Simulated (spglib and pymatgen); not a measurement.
```cif
data_Au8Cl8
_chemical_formula_sum 'Au8 Cl8'
_space_group_name_H-M_alt 'I41/amd :1'
_space_group_IT_number 141
_space_group_name_Hall 'I 4bw 2bw -1bw'
_cell_length_a 6.90372
_cell_length_b 6.90372
_cell_length_c 8.64083
_cell_angle_alpha 90.000
_cell_angle_beta 90.000
_cell_angle_gamma 90.000
loop_
_atom_site_label
_atom_site_type_symbol
_atom_site_symmetry_multiplicity
_atom_site_Wyckoff_symbol
_atom_site_fract_x
_atom_site_fract_y
_atom_site_fract_z
_atom_site_occupancy
Au1 Au 8 c 0.00000 0.25000 0.12500 1
Cl1 Cl 8 e 0.00000 0.00000 0.30196 1
```

### Question
List the strongest reflections for Cu Kα radiation (λ = 1.54184 Å).

### Answer
Simulated powder pattern, Cu Kα, λ = 1.54184 Å (kinematic, ideal powder, no thermal factors, no anomalous dispersion; the 30 strongest lines at most, above 1 %, up to 2θ = 90°):

```csv
2θ (°),d (Å),I/Imax (%),hkl
16.44,5.394,100,(101)
30.75,2.907,65,(211)
33.22,2.697,91,(202)
33.72,2.658,14,(103)
36.82,2.441,23,(220)
40.57,2.224,11,(301)
41.82,2.160,11,(004)
42.94,2.106,33,(213)
48.71,1.869,18,(321)
50.78,1.798,4.6,(303)
53.06,1.726,17,(400)
54.76,1.676,8.5,(105)
55.94,1.644,9.1,(411)
56.92,1.618,22,(224)
57.82,1.595,13,(323)
61.49,1.508,4.8,(215)
64.05,1.454,28,(422)
64.36,1.448,4.6,(413)
67.82,1.382,4.5,(305)
68.86,1.363,7.4,(431)+(501)
69.74,1.348,10,(404)
70.91,1.329,11,(206)
74.88,1.268,5.2,(521)
76.51,1.245,4.3,(433)+(503)
78.35,1.220,5.4,(440)
79.74,1.203,5.8,(415)
82.33,1.171,5.1,(523)
86.48,1.125,3.7,(611)
87.79,1.112,6.4,(602)
89.86,1.092,4.4,(620)
```

The structure is the DFT-relaxed one (GGA, GGA+U or r2SCAN) of Materials Project entry mp-32780. Analysis: spglib and pymatgen, 0.01 Å.
